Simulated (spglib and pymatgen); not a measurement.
```
CELL_PARAMETERS angstrom
      6.67060     0.00000     0.00000
     -3.33530     5.77691     0.00000
      0.00000     0.00000     3.84302
ATOMIC_POSITIONS crystal
  Sc 0.41956 0.41956 0.50000
  Sc 0.00000 0.58044 0.50000
  Sc 0.58044 0.00000 0.50000
  Ge 0.66667 0.33333 0.00000
  Ge 0.33333 0.66667 0.00000
  Ge 0.00000 0.00000 0.50000
  Rh 0.75601 0.75601 0.00000
  Rh 0.00000 0.24399 0.00000
  Rh 0.24399 0.00000 0.00000
```

Problem. Give the reciprocal lattice vectors (with 2π) and the volume of the Brillouin zone.

Solution. rows in 1/Å:
```
0.9419  0.5438  0.0000
0.0000  1.0876  0.0000
0.0000  0.0000  1.6350
```

Zone volume 1.675 Å⁻³.

Problem. How many irreducible k-points remain of a Γ-centred 4×4×6 mesh, with time reversal?

Solution. 16 of 96.

The structure is the DFT-relaxed one (GGA, GGA+U or r2SCAN) of Materials Project entry mp-1079597. (spglib and pymatgen; tolerance 0.01 Å.)
